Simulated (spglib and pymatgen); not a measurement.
## Rh2O3 in Pbca

Space group Pbca (No. 61); a = 5.164 Å, b = 5.452 Å, c = 14.758 Å, α = β = γ = 90.00°

```tsv
atom	site	symmetry	x	y	z
Rh	8c	1	0.0008	0.1812	0.0756
Rh	8c	1	0.0007	0.2522	0.3216
O	8c	1	0.3009	0.4690	0.3756
O	8c	1	0.3493	0.3423	0.0522
O	8c	1	0.1427	0.1134	0.2028
```

What layers does a cut along (100) meet, and what is the surface unit cell?

Surface mesh 5.452 Å × 14.758 Å, angle 90.0°, area 80.46 Å². The stacking repeats (up to a lateral shift) every 5.164 Å. Layers (atoms within 0.1 Å grouped), per mesh:

| layer | height (Å) | atoms | gap to next (Å) |
|---|---|---|---|
| 1 | 0.00 | Rh8 | 0.76 |
| 2 | 0.76 | O4 | 0.27 |
| 3 | 1.03 | O2 | 0.53 |
| 4 | 1.56 | O2 | 0.27 |
| 5 | 1.83 | O4 | 0.76 |
| 6 | 2.59 | Rh8 | 0.76 |
| 7 | 3.34 | O4 | 0.27 |
| 8 | 3.61 | O2 | 0.53 |
| 9 | 4.14 | O2 | 0.27 |
| 10 | 4.41 | O4 | 0.76 |

Coordinates from mp-613620 of the Materials Project (computed, not measured). Worked out with spglib and pymatgen to 0.01 Å.
